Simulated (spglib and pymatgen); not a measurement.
Here is the system:

```
CELL_PARAMETERS angstrom
      4.73356    -2.74758     0.00000
      4.73356     2.74758     0.00000
      0.00000     0.00000     5.18543
ATOMIC_POSITIONS crystal
  Mn 0.16491 0.83509 0.96058
  Mn 0.83509 0.16491 0.46058
  Zn 0.49775 0.83155 0.47294
  Zn 0.50225 0.16845 0.97294
  Zn 0.16845 0.50225 0.47294
  Zn 0.83155 0.49775 0.97294
  N  0.47010 0.83486 0.86128
  N  0.52990 0.16514 0.36128
  N  0.16514 0.52990 0.86128
  N  0.83486 0.47010 0.36128
  N  0.13992 0.86008 0.31543
  N  0.86008 0.13992 0.81543
```

Question: Determine the space group and list the independent atoms.

Answer: Orthorhombic, point group mm2, Pearson symbol oS24; the primitive cell holds 12 atoms. Sites, in one of the equivalent choices of origin:

Space group Cmc2₁ (No. 36); a = 9.4671 Å, b = 5.4952 Å, c = 5.1854 Å, α = 90.00°, β = 90.00°, γ = 90.00°

```
atom  site  symmetry       x       y       z
----  ----  --------  ------  ------  ------
Mn      4a       m..  0.0000  0.1649  0.0394
Zn      8b         1  0.3354  0.1669  0.0271
N       8b         1  0.1525  0.3176  0.1387
N       4a       m..  0.0000  0.1399  0.6846
```

The structure is the DFT-relaxed one (GGA, GGA+U or r2SCAN) of Materials Project entry mp-1029354. (spglib and pymatgen; tolerance 0.01 Å.)
